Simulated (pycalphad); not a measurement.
CALPHAD calculation (pycalphad, COST 507 light-alloy database (1999)), 1 atm. The data set is of 1999 and partly superseded. Diffusion is slow at the low end, where real alloys seldom reach equilibrium.

Q: How does the equilibrium phase assembly of Cu-1Fe (at.%) change on cooling from 1777 °C to 227 °C?

A: 
| T (°C) | phases above | phases below |
|---|---|---|
| 1089.1 | liquid | fcc + liquid |
| 1087.8 | fcc + liquid | fcc |
| 807.1 | fcc | bcc + fcc |
Changes were sought between steps of 50 K, so a narrower field can be missed.
